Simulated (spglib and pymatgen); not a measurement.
Space group Cmcm (No. 63); a = 3.4333 Å, b = 10.4068 Å, c = 4.2824 Å, α = 90.00°, β = 90.00°, γ = 90.00°

| atom | site | symmetry | x | y | z |
|---|---|---|---|---|---|
| Zr | 4c | m2m | 0.0000 | 0.1412 | 0.7500 |
| Pt | 4c | m2m | 0.0000 | 0.5923 | 0.2500 |

Decompose the zone-centre vibrations into irreducible representations and say which are IR or Raman active.

Point group mmm, 4 atoms in the primitive cell, 12 modes. Γ = 2Ag + 2B1g + 2B3g + 2B1u + 2B2u + 2B3u. Acoustic: B1u + B2u + B3u. IR active: B1u + B2u + B3u. Raman active: 2Ag + 2B1g + 2B3g. Silent: none. (Labels as in phonopy's character tables, standard setting.)

State what symmetry allows for the dielectric, piezoelectric and elastic tensors.


| Property | Value |
|---|---|
| Point group | mmm |
| Centre of inversion | yes |
| Chiral (Sohncke) group | no |
| Spontaneous polarisation | forbidden |
| Dielectric tensor | 3 independent; non-zero ε11, ε22, ε33 |
| Piezoelectric tensor | all zero |
| Elastic tensor | 9 independent; non-zero C11, C12, C13, C22, C23, C33, C44, C55, C66 |

(Cartesian frame: a along x, b in the xy plane; Voigt indices.)

Coordinates from mp-1065995 of the Materials Project (computed, not measured). Worked out with spglib and pymatgen to 0.01 Å.
